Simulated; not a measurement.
## Fermi-contact shifts in SrNi2P2H4O10

Aim: the shifts that the unpaired electrons of Ni give to the NMR lines of 31P, 1H and 17O in SrNi2P2H4O10 at 320 K.

Program: an electronic-structure code. Level of theory: DFT, PBEsol+U, plane-wave PAW, default files (PAW set soft_2), collinear spin, scalar-relativistic. Results are calculated unless marked as measured.

## (1) The starting structure

The structure is monoclinic, space group C2/m (No. 12). Conventional cell: a = 8.888 Å, b = 6.046 Å, c = 7.378 Å, α = 90.00°, β = 114.17°, γ = 90.00°. Nearest to Sr lie 8 O at 2.60 to 2.79 Å. Ni has 6 O at 2.03 to 2.07 Å nearest. P has 4 O at 1.54 to 1.58 Å nearest. Nearest to O lie 2 H at 0.98 to 1.06 Å and 2 Ni at 2.03 Å. O has 1 P at 1.58 Å and 2 Ni at 2.07 Å and 1 Sr at 2.79 Å nearest. O has 2 H at 1.42 to 2.61 Å and 1 P at 1.54 Å and 1 Sr at 2.60 Å nearest. Farther neighbours and most contacts between anions are not listed.

The cell is an entry of the Crystallography Open Database; it need not be the form that is stable at ambient conditions. The atoms were relaxed beforehand at this level of theory at fixed cell, with all moments parallel.

## (2) Saturated spin state

The hyperfine field is read from the state with all Ni moments parallel, which stands for the saturated paramagnet. A Hubbard U holds the open shell closer to the ion than the plain functional does, which changes how much spin reaches the ligands.

Input file input.yaml:

```yaml
crystal:
  lattice:
    - [4.44385, -3.02285, 0.0]
    - [4.44385, 3.02285, 0.0]
    - [-3.021076751, 0.0, 6.7306817652]
  atoms:
    - { symbol: Sr, position: [0.0, 0.0, 0.0] }
    - { symbol: Ni, position: [0.5, 0.0, 0.5], spin: 2.0 }
    - { symbol: Ni, position: [0.0, 0.5, 0.5], spin: 2.0 }
    - { symbol: P, position: [0.5875097293, 0.5875097293, 0.7779100236] }
    - { symbol: P, position: [0.4124902707, 0.4124902707, 0.2220899764] }
    - { symbol: O, position: [0.8141751012, 0.8141751012, 0.3611935253] }
    - { symbol: O, position: [0.1858248988, 0.1858248988, 0.6388064747] }
    - { symbol: O, position: [0.7026918901, 0.7026918901, 0.6621372086] }
    - { symbol: O, position: [0.2973081099, 0.2973081099, 0.3378627914] }
    - { symbol: O, position: [0.7066182077, 0.7066182077, 0.9984338389] }
    - { symbol: O, position: [0.2933817923, 0.2933817923, 0.0015661611] }
    - { symbol: O, position: [0.7328067897, 0.3073708181, 0.2721307553] }
    - { symbol: O, position: [0.6926291819, 0.2671932103, 0.7278692447] }
    - { symbol: O, position: [0.2671932103, 0.6926291819, 0.7278692447] }
    - { symbol: O, position: [0.3073708181, 0.7328067897, 0.2721307553] }
    - { symbol: H, position: [0.744522609, 0.744522609, 0.2044570958] }
    - { symbol: H, position: [0.255477391, 0.255477391, 0.7955429042] }
    - { symbol: H, position: [0.9262178582, 0.9262178582, 0.3658820047] }
    - { symbol: H, position: [0.0737821418, 0.0737821418, 0.6341179953] }
magnetization:
  spin_polarized: true
kpoints:
  mp_grid: { grid: [5, 5, 4] }
scf:
  lower_state_search: "off"
  occupations: { method: fermi_dirac, width: 0.02 }
hamiltonian:
  xc: pbesol
  hubbard: [{ species: Ni, l: d, u_eff: 5 }]
output:
  efg:
    contact_densities: true
    quadrupole_moments_barn: { Sr: 0.305, Ni: 0.162, O: -0.02558, H: 0.00285783 }
  forces: false
  write_density: true
  write_potential: true
  elf: true
  volumetric_format: npy
```

On the command line:

```sh
dft run input.yaml --threads 4 --pin off --max-ram 16384MiB --backend cpu --events-out ev --progress --plain --runs-dir out
```

Numbers of over 12 decimals in the logs are rounded to 6 here.

Output:

```text
[a pick of lines, long numbers rounded; other set-up, energy and force rows are left out]
Functional definition: PBEsol
Crystal: 19 atoms, lattice volume = 180.828 Å³
Basis set: ecut = 420 eV, 3497 PW (Γ)
Symmetry: 4 space group operations
Magnetic group: BNS 12.58 (UNI 65), of the structure as read, at distance tolerance 5.7e-5 Å
k-points: 33 of 100
Functional: x = pbesol(κ = 0.804, μ = 0.123457), c = pbesol(β = 0.046)
SCF iter   1: F=—  HF=-22284.919819 eV  |F-HF|=—  |Δ(HF+E_count)|=         —  Δρ=2.55e-1 (↑7.54e-2 ↓2.55e-1)  dr2=1.91e2  dr2_m=1.54e1  M=0.296 μB ∫|m|=0.340 μB  β_m=0.30  ethr=3.10e-3  ⟨swp⟩=8.1  Hψ=26979  notcnv=0  defer=143
preconditioner: auto → Kerker (q_TF=auto, 2.548 Å⁻¹)  [metal: Δε(μ)=0.003 eV  Ē_g=16.568 eV  σ=0.020 eV  W_gap=0.04  n_scr=54 (ndim 8)  ℏωp=27.9 eV  f_vac=0.000  D(μ)=11.84/eV (n_scr^D=118)]
SCF iter   2: F=—  HF=-22260.363687 eV  |F-HF|=—  |Δ(HF+E_count)|=    2.46e1  Δρ=5.78e-2 (↑4.88e-2 ↓5.78e-2)  dr2=1.49e1  dr2_m=1.60e0  M=4.000 μB ∫|m|=4.042 μB  β_m=0.30  ethr=3.10e-3  ⟨swp⟩=3.9  Hψ=13044  notcnv=0  defer=845
preconditioner: auto → Resta (q_TF=auto, 2.548 Å⁻¹)  ε∞=4.2  [insulator: Δε(μ)=0.524 eV  Ē_g=15.636 eV  σ=0.020 eV  W_gap=1.00  n_scr=54 (ndim 8)  ℏωp=27.9 eV  f_vac=0.000  D(μ)=0.00/eV (n_scr^D=0)  ε∞_Penn≈4.2]
SCF iter   3: F=—  HF=-22258.042183 eV  |F-HF|=—  |Δ(HF+E_count)|=    2.32e0  Δρ=3.95e-2 (↑3.06e-2 ↓3.95e-2)  dr2=5.91e0  dr2_m=8.39e-1  M=4.000 μB ∫|m|=4.065 μB  β_m=0.30  ethr=3.10e-3  ⟨swp⟩=2.9  Hψ=9756  notcnv=0  defer=906
SCF iter   4: F=—  HF=-22257.955513 eV  |F-HF|=—  |Δ(HF+E_count)|=   8.67e-2  Δρ=2.77e-2 (↑2.07e-2 ↓2.77e-2)  dr2=2.69e0  dr2_m=2.75e-1  M=4.000 μB ∫|m|=4.084 μB  β_m=0.62  ethr=3.10e-3  ⟨swp⟩=3.1  Hψ=7085  notcnv=0  defer=901
SCF iter   5: F=—  HF=-22259.170585 eV  |F-HF|=—  |Δ(HF+E_count)|=    1.22e0  Δρ=7.58e-3 (↑7.58e-3 ↓6.69e-3)  dr2=2.20e-1  dr2_m=2.64e-2  M=4.000 μB ∫|m|=4.112 μB  β_m=0.71  ethr=2.24e-3  ⟨swp⟩=3.6  Hψ=10607  notcnv=0  defer=1021
SCF iter   6: F=—  HF=-22259.305330 eV  |F-HF|=—  |Δ(HF+E_count)|=   1.35e-1  Δρ=1.32e-2 (↑6.55e-3 ↓1.32e-2)  dr2=4.57e-1  dr2_m=2.36e-2  M=4.000 μB ∫|m|=4.118 μB  β_m=0.71  ethr=1.83e-4  ⟨swp⟩=4.1  Hψ=10974  notcnv=0  defer=1063
SCF iter   7: F=—  HF=-22259.205676 eV  |F-HF|=—  |Δ(HF+E_count)|=   9.97e-2  Δρ=1.70e-3 (↑1.70e-3 ↓1.62e-3)  dr2=1.39e-2  dr2_m=1.02e-3  M=4.000 μB ∫|m|=4.105 μB  β_m=0.71  ethr=1.83e-4  ⟨swp⟩=3.1  Hψ=10060  notcnv=0  defer=1060
SCF iter   8: F=—  HF=-22259.204822 eV  |F-HF|=—  |Δ(HF+E_count)|=   8.54e-4  Δρ=7.08e-4 (↑6.41e-4 ↓7.08e-4)  dr2=3.31e-3  dr2_m=1.17e-4  M=4.000 μB ∫|m|=4.102 μB  β_m=0.82  ethr=1.15e-5  ⟨swp⟩=3.1  Hψ=9286  notcnv=0  defer=1056
SCF iter   9: F=—  HF=-22259.205424 eV  |F-HF|=—  |Δ(HF+E_count)|=   6.02e-4  Δρ=7.87e-4 (↑2.69e-4 ↓7.87e-4)  dr2=1.34e-3  dr2_m=1.60e-4  M=4.000 μB ∫|m|=4.099 μB  β_m=0.80  ethr=2.76e-6  ⟨swp⟩=2.9  Hψ=9171  notcnv=0  defer=1056
SCF iter  10: F=—  HF=-22259.205302 eV  |F-HF|=—  |Δ(HF+E_count)|=   1.22e-4  Δρ=3.10e-4 (↑7.58e-5 ↓3.10e-4)  dr2=1.63e-4  dr2_m=3.91e-5  M=4.000 μB ∫|m|=4.099 μB  β_m=0.90  ethr=1.12e-6  ⟨swp⟩=2.1  Hψ=6512  notcnv=0  defer=1056
SCF iter  11: F=—  HF=-22259.205305 eV  |F-HF|=—  |Δ(HF+E_count)|=   3.15e-6  Δρ=1.05e-4 (↑7.56e-5 ↓1.05e-4)  dr2=2.95e-5  dr2_m=3.43e-6  M=4.000 μB ∫|m|=4.099 μB  β_m=0.94  ethr=1.36e-7  ⟨swp⟩=2.1  Hψ=7488  notcnv=0  defer=1056
SCF iter  12: F=—  HF=-22259.205307 eV  |F-HF|=—  |Δ(HF+E_count)|=   2.02e-6  Δρ=3.40e-5 (↑1.41e-5 ↓3.40e-5)  dr2=1.37e-6  dr2_m=4.16e-7  M=4.000 μB ∫|m|=4.099 μB  β_m=0.97  ethr=2.46e-8  ⟨swp⟩=2.8  Hψ=8695  notcnv=0  defer=1056
SCF iter  13: F=—  HF=-22259.205310 eV  |F-HF|=—  |Δ(HF+E_count)|=   2.97e-6  Δρ=2.24e-5 (↑1.27e-5 ↓2.24e-5)  dr2=8.92e-7  dr2_m=1.35e-7  M=4.000 μB ∫|m|=4.099 μB  β_m=0.98  ethr=1.14e-9  ⟨swp⟩=3.0  Hψ=9355  notcnv=0  defer=1056
SCF iter  14: F=—  HF=-22259.205312 eV  |F-HF|=—  |Δ(HF+E_count)|=   1.58e-6  Δρ=1.68e-5 (↑1.36e-5 ↓1.68e-5)  dr2=8.11e-7  dr2_m=4.47e-8  M=4.000 μB ∫|m|=4.099 μB  β_m=0.94  ethr=7.44e-10  ⟨swp⟩=3.0  Hψ=9742  notcnv=0  defer=1056
SCF iter  15: F=—  HF=-22259.205313 eV  |F-HF|=—  |Δ(HF+E_count)|=   7.63e-7  Δρ=1.33e-5 (↑8.57e-6 ↓1.33e-5)  dr2=4.34e-7  dr2_m=2.68e-8  M=4.000 μB ∫|m|=4.099 μB  β_m=0.94  ethr=6.76e-10  ⟨swp⟩=2.6  Hψ=8507  notcnv=0  defer=1056
SCF iter  16: F=—  HF=-22259.205313 eV  |F-HF|=—  |Δ(HF+E_count)|=   1.50e-7  Δρ=7.47e-6 (↑3.35e-6 ↓7.47e-6)  dr2=8.87e-8  dr2_m=1.44e-8  M=4.000 μB ∫|m|=4.099 μB  β_m=0.97  ethr=8.33e-11  ⟨swp⟩=14.0  Hψ=33395  notcnv=0
SCF iter  17: F=-22259.205313 eV  HF=-22259.205313 eV  |F-HF|=7.64e-9  |Δ(HF+E_count)|=   1.98e-7  Δρ=3.49e-6 (↑1.96e-6 ↓3.49e-6)  dr2=2.60e-8  dr2_m=2.98e-9  M=4.000 μB ∫|m|=4.099 μB  ethr=7.39e-11  ⟨swp⟩=3.1  Hψ=13489  notcnv=0
SCF 1 converged in 17 iterations: F = -22259.205313 eV  dr2 = 2.60e-8
SCF converged after 17 iterations
Magnetization: 4.0000 μB (62.0000 up, 58.0000 down)
Absolute magnetization: 4.0960 μB (∫|ρ↑−ρ↓|, with the PAW one-centre terms)
Per-site moments (μB) at R_I (Å): [(0.000135947, 1.073646), (1.689576, 0.838987), (1.689576, 0.838987), (0.00346216, 0.633297), (0.00346216, 0.633297), (0.034500, 0.405135), (0.034500, 0.405135), (0.061115, 0.651384), (0.061115, 0.651384), (0.010640, 0.584004), (0.010640, 0.584004), (0.033753, 0.641108), (0.033753, 0.641108), (0.033753, 0.641108), (0.033753, 0.641108), (-4.724821441554009e-5, 0.439286), (-4.7248214415590994e-5, 0.439286), (0.000321861, 0.405135), (0.000321861, 0.405135)]
Free energy (F): -22259.205313 eV
Fermi energy:    8.215479 eV
--- PAW observables at the nuclei: V_zz in 10²¹ V/m², potentials from the cell's mean, atoms counted from 1 ---
  atom   1  Sr V_zz =    -3.589658   η = 0.6955   by run symmetry: allowed   C_q = -26.4733 MHz
            electrostatic potential = -5508.874630 V   contact ρ = 400378.634698 e/Å³   contact ρ_s (e/Å³): all electrons -0.019941, valence -0.019799
  atom   2  Ni V_zz =    -1.013418   η = 0.8342   by run symmetry: allowed   C_q = -3.9697 MHz
            electrostatic potential = -3565.225536 V   contact ρ = 130109.388447 e/Å³   contact ρ_s (e/Å³): all electrons -2.368664, valence +2.819054
  atom   3  Ni V_zz =    -1.013418   η = 0.8342   by run symmetry: allowed   C_q = -3.9697 MHz
            electrostatic potential = -3565.225536 V   contact ρ = 130109.388447 e/Å³   contact ρ_s (e/Å³): all electrons -2.368664, valence +2.819054
  atom   4  P  V_zz =    +1.230013   η = 0.3565   by run symmetry: allowed
            electrostatic potential = -1491.037512 V   contact ρ = 15950.031770 e/Å³   contact ρ_s (e/Å³): all electrons +0.142297, valence +0.140473
  atom   5  P  V_zz =    +1.230013   η = 0.3565   by run symmetry: allowed
            electrostatic potential = -1491.037512 V   contact ρ = 15950.031770 e/Å³   contact ρ_s (e/Å³): all electrons +0.142297, valence +0.140473
  atom   6  O  V_zz =    -9.596965   η = 0.8235   by run symmetry: allowed   C_q = +5.9359 MHz
            electrostatic potential = -620.440416 V   contact ρ = 2140.935136 e/Å³   contact ρ_s (e/Å³): all electrons +0.960437, valence +1.068762
  atom   7  O  V_zz =    -9.596965   η = 0.8235   by run symmetry: allowed   C_q = +5.9359 MHz
            electrostatic potential = -620.440416 V   contact ρ = 2140.935136 e/Å³   contact ρ_s (e/Å³): all electrons +0.960437, valence +1.068762
  atom   8  O  V_zz =    +9.268033   η = 0.4785   by run symmetry: allowed   C_q = -5.7325 MHz
            electrostatic potential = -621.743234 V   contact ρ = 2142.116966 e/Å³   contact ρ_s (e/Å³): all electrons +0.976169, valence +1.071380
  atom   9  O  V_zz =    +9.268033   η = 0.4785   by run symmetry: allowed   C_q = -5.7325 MHz
            electrostatic potential = -621.743234 V   contact ρ = 2142.116966 e/Å³   contact ρ_s (e/Å³): all electrons +0.976169, valence +1.071380
  atom  10  O  V_zz =    +9.356566   η = 0.1982   by run symmetry: allowed   C_q = -5.7872 MHz
            electrostatic potential = -622.382634 V   contact ρ = 2142.324787 e/Å³   contact ρ_s (e/Å³): all electrons +0.058725, valence +0.082300
  atom  11  O  V_zz =    +9.356566   η = 0.1982   by run symmetry: allowed   C_q = -5.7872 MHz
            electrostatic potential = -622.382634 V   contact ρ = 2142.324787 e/Å³   contact ρ_s (e/Å³): all electrons +0.058725, valence +0.082300
  atom  12  O  V_zz =    +9.155267   η = 0.3456   by run symmetry: allowed   C_q = -5.6627 MHz
            electrostatic potential = -622.069020 V   contact ρ = 2142.509804 e/Å³   contact ρ_s (e/Å³): all electrons +0.483886, valence +0.539602
  atom  13  O  V_zz =    +9.155267   η = 0.3456   by run symmetry: allowed   C_q = -5.6627 MHz
            electrostatic potential = -622.069020 V   contact ρ = 2142.509804 e/Å³   contact ρ_s (e/Å³): all electrons +0.483886, valence +0.539602
  atom  14  O  V_zz =    +9.155267   η = 0.3456   by run symmetry: allowed   C_q = -5.6627 MHz
            electrostatic potential = -622.069020 V   contact ρ = 2142.509804 e/Å³   contact ρ_s (e/Å³): all electrons +0.483886, valence +0.539602
  atom  15  O  V_zz =    +9.155267   η = 0.3456   by run symmetry: allowed   C_q = -5.6627 MHz
            electrostatic potential = -622.069020 V   contact ρ = 2142.509804 e/Å³   contact ρ_s (e/Å³): all electrons +0.483886, valence +0.539602
  atom  16  H  V_zz =    +1.464107   η = 0.2090   by run symmetry: allowed   C_q = +0.1012 MHz
            electrostatic potential = -38.933916 V   contact ρ = 2.330070 e/Å³   contact ρ_s (e/Å³): all electrons -0.003596, valence -0.003613
  atom  17  H  V_zz =    +1.464107   η = 0.2090   by run symmetry: allowed   C_q = +0.1012 MHz
            electrostatic potential = -38.933916 V   contact ρ = 2.330070 e/Å³   contact ρ_s (e/Å³): all electrons -0.003596, valence -0.003613
  atom  18  H  V_zz =    +3.756822   η = 0.1493   by run symmetry: allowed   C_q = +0.2596 MHz
            electrostatic potential = -38.918007 V   contact ρ = 2.852053 e/Å³   contact ρ_s (e/Å³): all electrons -0.000916, valence -0.000932
  atom  19  H  V_zz =    +3.756822   η = 0.1493   by run symmetry: allowed   C_q = +0.2596 MHz
            electrostatic potential = -38.918007 V   contact ρ = 2.852053 e/Å³   contact ρ_s (e/Å³): all electrons -0.000916, valence -0.000932
--- Band table (eV; the first three rows and the last of 66) ---
  k-point 0 ↑: bands = ["-96.9017", "-96.9011", "-57.4894", "-57.4815", "-57.4160", "-57.4122", "-57.3546", "-57.3521", "-25.8977", "-14.3677", "-13.7696", "-13.6032", "-13.4862", "-11.4746", "-11.4546", "-11.3779", "-11.3392", "-11.2912", "-11.1439", "-7.9845", "-7.8893", "-7.8528", "-2.3741", "-1.9447", "-1.7905", "-1.1649", "-0.7924", "-0.3508", "-0.1643", "-0.0102", "0.3981", "0.7717", "0.8341", "1.0010", "1.3191 [...]
  k-point 1 ↑: bands = ["-96.9017", "-96.9011", "-57.4894", "-57.4815", "-57.4160", "-57.4122", "-57.3546", "-57.3521", "-25.8976", "-14.2985", "-13.8735", "-13.6887", "-13.3880", "-11.4660", "-11.4358", "-11.3960", "-11.3210", "-11.2622", "-11.1606", "-7.9903", "-7.8890", "-7.8522", "-2.3971", "-2.2881", "-1.7473", "-1.0110", "-0.8334", "-0.1236", "-0.0877", "0.0491", "0.3960", "0.7687", "0.8634", "1.0502", "1.1599" [...]
  k-point 2 ↑: bands = ["-96.9017", "-96.9011", "-57.4894", "-57.4815", "-57.4160", "-57.4122", "-57.3546", "-57.3521", "-25.8976", "-14.1515", "-14.0569", "-13.7325", "-13.3281", "-11.4518", "-11.4339", "-11.4078", "-11.3091", "-11.2174", "-11.1834", "-7.9961", "-7.8888", "-7.8517", "-2.6509", "-2.1623", "-1.8585", "-0.9707", "-0.8649", "0.0013", "0.0117", "0.4025", "0.4198", "0.6877", "0.7762", "0.8201", "1.0730",  [...]
  k-point 32 ↓: bands = ["-94.7173", "-94.7167", "-55.3238", "-55.3139", "-55.2802", "-55.2779", "-55.2574", "-55.2564", "-25.8965", "-13.9565", "-13.7222", "-13.5773", "-13.5033", "-11.5837", "-11.4775", "-11.2978", "-11.2734", "-11.2160", "-11.0087", "-7.9003", "-7.8958", "-7.8408", "-1.8956", "-1.8457", "-1.3237", "-0.8620", "-0.2632", "0.5474", "0.7873", "0.8772", "1.1599", "1.2915", "1.7063", "1.9686", "2.0586", [...]
Occupation matrices written to <dir>
```

Run time: 44 s. Hardware: 4 threads of Arm Neoverse V1, shared host; peak memory 1.2 GiB.

The cell holds 4.00 μB on 2 Ni, so S = 1.00. The contact field is B = (2μ₀/3) μB ρ_s, 7.769 T for 1 e/Å³, and A_iso = γB/(2πS) sums over all ions. The valence part leaves out the polarisation of the shells that the files keep in the core (H has none; for Li and Na most or all inner electrons count as valence):

| site | atom | atoms in cell | links to Ni | field (T) | valence part (T) | A_iso (MHz) |
| --- | --- | --- | --- | --- | --- | --- |
| P | 4 | 2 | 4 Ni through links of 126 to 130° (4) | 1.11 | 1.09 | 19.1 |
| H(1) | 16 | 2 | 2 Ni through links of 113° (2) | -0.0279 | -0.0281 | -1.19 |
| H(2) | 18 | 2 | 2 Ni through links of 118° (2) | -0.00711 | -0.00724 | -0.303 |
| O(1) | 6 | 2 | bonded to 2 Ni at 2.03 Å | 7.46 | 8.30 | -43.1 |
| O(2) | 8 | 2 | bonded to 2 Ni at 2.07 Å | 7.58 | 8.32 | -43.8 |
| O(3) | 10 | 2 | no Ni within 3.2 Å | 0.456 | 0.639 | -2.63 |
| O(4) | 12 | 4 | bonded to 1 Ni at 2.06 Å | 3.76 | 4.19 | -21.7 |
| Sr | 1 | 1 | 4 Ni through links of 100 to 107° (8) | -0.155 | -0.154 | 0.287 |

Spin density in the ac plane of the conventional cell at fractional y = 0.000, with atoms of Sr and P and O and H within 0.2 Å of it.

Values in units of 1e-2 e/Å³, 11 rows by 16 columns, each cell a mean:
```
 0.0  0.0  0.0  0.2  0.7  0.3  0.0  0.0  0.0  0.0  0.8  1.1  0.1  0.0  0.0  0.0
 0.0  0.0  0.0  0.1  0.0  0.0  0.0  0.0  0.0  0.0  0.1  0.1  0.0  0.0  0.0  0.0
 0.0  0.1  0.2  0.1 -0.2  0.0  0.0  0.0 -0.1  0.0  0.6  0.6  0.0  0.0  0.0  0.0
 0.0  0.1  1.7  5.4  1.0  0.0  0.0  0.0 -0.1 -0.1  0.9  8.2  1.9  0.0  0.0  0.0
-0.1  0.1  4.5  6.3  0.1 -0.2 -0.1  0.0  0.1  0.0  2.5  4.2  0.1 -0.2 -0.1 -0.1
 0.0  0.1  0.2 -0.1 -0.2  0.1  0.0  0.1  0.0  0.0 -0.1 -0.2 -0.1  0.7  0.3 -0.1
 0.0 -0.1 -0.1  0.1  5.5  5.3  0.2 -0.1  0.0  0.0 -0.1  0.0  5.7  8.4  0.2 -0.1
 0.0  0.0  0.0  0.7  4.5  1.7  0.0 -0.1  0.0  0.0  0.0  0.3  1.9  1.8  0.3  0.1
 0.0  0.0  0.0 -0.1  0.3  0.6  0.1  0.0 -0.1  0.0  0.0 -0.2  0.0  0.2  0.1  0.0
 0.0  0.0  0.0  0.0  0.0  0.2  0.0  0.0  0.0  0.0  0.0  0.1  0.1  0.0  0.0  0.0
 0.0  0.0  0.0  0.1  1.0  1.3  0.1  0.0  0.0  0.0  0.3  1.1  0.4  0.0  0.0  0.0
```
Columns run along a (8.9 Å), rows up along c (7.4 Å), edges of the conventional cell, whose origin can differ from the input's. Atoms in or near the plane, at fractional coordinates: Sr at (0.00, 0.00), P at (0.59, 0.78), P at (0.41, 0.22), O at (0.81, 0.36), O at (0.19, 0.64), O at (0.70, 0.66), O at (0.30, 0.34), O at (0.71, 0.00), O at (0.29, 0.00), H at (0.74, 0.20), H at (0.26, 0.80), H at (0.93, 0.37), H at (0.07, 0.63).

(Part 1 of 2 ends here.)

[Logs are printed without paths, hosts, clocks, repeated set-up lines and the standing remarks that a program may print on its own settings, such as how far it seeks lower states.]

[Hosts, paths, dates, database ids (printed as entryN), source tags and the programs' standing remarks are cut or masked in the printed files.]
